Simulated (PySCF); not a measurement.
Gas-phase reaction: Si₂H₆ + 2 HCl → 2 SiH₂Cl + 2 H₂

Energies from PySCF, thermal terms from the rigid-rotor harmonic-oscillator model, ideal gas at 1 bar. † marks an energy on the PBE0/def2-TZVP geometry and frequencies; other levels use their own. CCSD(T) freezes the core. 6-31G* has spherical d functions here. Open shells (unrestricted): SiH₂Cl (multiplicity 2); the rest are closed-shell singlets. B3LYP is the form with VWN-RPA correlation. SiH₂Cl: computed as isolated molecules; such fragments, hydroxides, amides, oligomers or adducts are transient or little studied in the gas. CCSD(T) isn't extrapolated to the basis-set limit; its ΔH°(298 K) is 187.9 kJ in def2-SVP and 175.7 kJ in def2-TZVPP. The harmonic model lacks anharmonicity and excited electronic states, which grow with temperature; levels with a mode under 35 cm⁻¹ are left out. Internal rotation in Si₂H₆ is treated as a harmonic vibration of one conformer, which makes the entropy rough.

ΔH° and ΔS° at 298 K: B3LYP/6-31G* 142 kJ, 138 J/K; B3LYP/def2-TZVP† 148 kJ, 138 J/K; CCSD(T)/def2-SVP† 188 kJ, 138 J/K; CCSD(T)/def2-TZVPP† 176 kJ, 138 J/K.

**Question.** With the heat capacities included, give log10 K (1 bar) at 500, 600, 1000, 1400, 2500 K from B3LYP/6-31G*, B3LYP/def2-TZVP†, CCSD(T)/def2-SVP†, CCSD(T)/def2-TZVPP†.

**Answer.** 
```csv
T (K),B3LYP/6-31G*,B3LYP/def2-TZVP†,CCSD(T)/def2-SVP†,CCSD(T)/def2-TZVPP†
500,-7.5,-8.2,-12.4,-11.1
600,-5.0,-5.6,-9.1,-8.0
1000,0.1,-0.3,-2.4,-1.8
1400,2.2,1.9,0.4,0.8
2500,4.4,4.1,3.3,3.6
```
